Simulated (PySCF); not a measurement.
Molecule: C6H6O2, SMILES O/C=C\c1ccco1. Atoms near the plane z = 1.0 Å, at the GFN2-xTB optimised geometry (x, y, z in Å): O1 (-2.9, -0.4, 0.0), C2 (-2.2, -1.5, 0.0), C3 (-0.8, -1.6, 0.0), C4 (0.1, -0.5, 0.0), C5 (1.5, -0.5, 0.0), C6 (1.9, 0.8, 0.0), C7 (0.7, 1.6, 0.0), O8 (-0.4, 0.8, 0.0), H9 (-2.3, 0.4, 0.0), H10 (-2.8, -2.4, 0.0), H11 (-0.4, -2.6, 0.0), H12 (2.1, -1.4, 0.0), H13 (2.9, 1.2, 0.0), H14 (0.6, 2.6, 0.0).

Method: PBE0/def2-TZVP in PySCF. The values are rescaled to run from 0 to 1.

```
|44444444444444444444444444444|
|44444444444444444444444444444|
|44444444444444444444444444444|
|44444444444444444444444444444|
|44444444444444444444444444444|
|44444444444444444444444444444|
|44444444444444455555444444444|
|44444444444444556655554444444|
|44444444444445567766555444444|
|44444444444445578887665544444|
|44444444444444578998765544444|
|44444444444333468999976544444|
|44444555444322356899976544444|
|44445555543322245788876544444|
|44455666543321234677765544444|
|44455676543211123566655444444|
|44455665432210023456555444444|
|44445554321100123455554444444|
|44444443211000123444444444444|
|44444443211001233444444444444|
|44444443221111233444444444444|
|44444443332222334444444444444|
|44444444333333344444444444444|
|44444444443334444444444444444|
|44444444444444444444444444444|
|44444444444444444444444444444|
|44444444444444444444444444444|
|44444444444444444444444444444|
|44444444444444444444444444444|
```
Scale: ten equal steps from 0.000 (start of '0') to 1.00 (end of '9'), in the order '0123456789'; x runs from -5.00 to 5.00, y from -5.00 (bottom) to 5.00 (top).

Problem. Which quantity is mapped?
(A) Laplacian of the electron density
(B) electron localisation function
(C) an orbital amplitude
(D) log10 of the electron density

Solution. C, an orbital amplitude. In full: HOMO−1 amplitude (bohr^(-3/2)).
